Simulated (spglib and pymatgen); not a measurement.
Space group P1 (No. 1); a = 3.6742 Å, b = 6.3545 Å, c = 6.6484 Å, α = 110.03°, β = 96.44°, γ = 91.02°

```
atom  site  symmetry       x       y       z
----  ----  --------  ------  ------  ------
Sr      1a         1  0.0325  0.9178  0.3599
Sr      1a         1  0.9682  0.3870  0.8898
W       1a         1  0.5215  0.4176  0.3658
W       1a         1  0.4443  0.8951  0.8718
N       1a         1  0.0374  0.4874  0.3132
N       1a         1  0.6152  0.7572  0.5727
N       1a         1  0.4836  0.7202  0.0336
N       1a         1  0.9186  0.8729  0.7366
N       1a         1  0.5366  0.2471  0.5308
N       1a         1  0.4906  0.1930  0.0562
```

Question: Which lines does a powder of this crystal give with Fe Kα radiation (λ = 1.93735 Å)?

Answer: Simulated powder pattern, Fe Kα, λ = 1.93735 Å (kinematic, ideal powder, no thermal factors, no anomalous dispersion; the 30 strongest lines at most, above 1 %, up to 2θ = 90°):

```
2θ (°)  d (Å)  I/Imax (%)       hkl
------  -----  ----------  --------
21.01   5.313          68  (0 -1 1)
30.34   3.702          27     (011)
30.83   3.644          25     (100)
36.44   3.098         100     (002)
36.61   3.085          89  (1 1 -1)
37.94   2.980          94     (020)
38.58   2.932          91  (1 -1 1)
41.14   2.757          71  (-1 1 1)
42.77   2.657          66  (0 -2 2)
46.34   2.462          53     (111)
58.39   1.986          25  (1 1 -3)
63.12   1.851          29     (022)
63.24   1.848          22  (1 -3 1)
64.23   1.822          23     (200)
64.55   1.814          17  (1 3 -1)
65.21   1.798          21  (1 -1 3)
70.52   1.678          17  (-1 1 3)
71.15   1.665          13  (-2 0 2)
73.02   1.628          12  (1 3 -3)
73.23   1.624          15  (0 -2 4)
73.70   1.615          16  (-1 3 1)
74.63   1.598          13  (2 -2 0)
76.06   1.572          14  (0 -4 2)
76.77   1.560          15  (1 -3 3)
77.41   1.549          13     (004)
79.22   1.519          13     (113)
79.85   1.509          11     (131)
81.11   1.490          11     (040)
82.71   1.466          12  (2 -2 2)
89.29   1.378          11  (-2 2 2)
```

The structure is the DFT-relaxed one (GGA, GGA+U or r2SCAN) of Materials Project entry mp-989625. (spglib and pymatgen; tolerance 0.01 Å.)
